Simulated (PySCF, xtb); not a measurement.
C3H6BCl, SMILES C=CCBCl. The values are those of a single conformer.

Harmonic wavenumbers (cm⁻¹) from GFN2-xTB (xtb) at its own minimum, in rising order: 37, 92, 205, 309, 417, 560, 609, 787, 825, 890, 917, 986, 1020, 1044, 1086, 1160, 1251, 1299, 1412, 1438, 1718, 2606, 2903, 2983, 3059, 3098, 3127.

### Question
What does ωB97X-D3(BJ)/def2-SVP run with PySCF give at its own minimum? (Estimate from the structure and the level; the computed values follow.)

### Answer
42, 108, 208, 324, 424, 569, 639, 850, 900, 939, 960, 996, 1043, 1081, 1120, 1207, 1306, 1329, 1402, 1447, 1761, 2659, 3017, 3134, 3161, 3179, 3264. Paired by order, the mean absolute difference is 46 cm⁻¹ and the zero-point energies are 51.2 and 53.0 kcal/mol.
